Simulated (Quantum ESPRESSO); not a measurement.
Space group P3m1 (No. 156); a = b = 4.428 Å, c = 5.001 Å, α = β = 90.00°, γ = 120.00°

```json
[
 {"atom": "H", "site": "1a", "symmetry": "3m.", "x": "0.0000", "y": "0.0000", "z": "0.9434"},
 {"atom": "Ga", "site": "1a", "symmetry": "3m.", "x": "0.0000", "y": "0.0000", "z": "0.5974"},
 {"atom": "Sr", "site": "1b", "symmetry": "3m.", "x": "0.3333", "y": "0.6667", "z": "0.9988"},
 {"atom": "Sn", "site": "1c", "symmetry": "3m.", "x": "0.6667", "y": "0.3333", "z": "0.4497"}
]
```

Cell and atoms were relaxed with PBEsol from Materials Project entry mp-978852, within its symmetry.

**Question.** What does PBE (stringent potentials; Quantum ESPRESSO, PseudoDojo norm-conserving, 114 Ry, no spin-orbit coupling) give for the electronic structure near the Fermi level?

**Answer.** The PBE gap is 0.48 eV; at least one edge lies off the plotted path, at a point of the SCF mesh. The smallest direct gap is 0.63 eV. Spin-orbit splittings are left out.
